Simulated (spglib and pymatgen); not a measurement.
Al3Cr: tetragonal, a = 3.7988 Å, b = 3.7988 Å, c = 8.0429 Å, α = 90.00°, β = 90.00°, γ = 90.00°.

Q: Compute d for (112) and (-2 3 1) and their interplanar angle.

A: d(112) = 2.234 Å, d(-2 3 1) = 1.045 Å, angle between normals 76.5°; both lie in the zone [-1 -1 1].

Q: Compute d for (2 -1 2) and (2 2 -1) and their interplanar angle.

A: d(2 -1 2) = 1.565 Å, d(2 2 -1) = 1.325 Å, angle between normals 77.1°; both lie in the zone [-1 2 2].

Q: Compute d for (0 -2 3) and (3 2 -1) and their interplanar angle.

A: d(0 -2 3) = 1.550 Å, d(3 2 -1) = 1.045 Å, angle between normals 121.6°; both lie in the zone [-4 9 6].

The structure is the DFT-relaxed one (GGA, GGA+U or r2SCAN) of Materials Project entry mp-867780. Analysis: spglib and pymatgen, 0.01 Å.
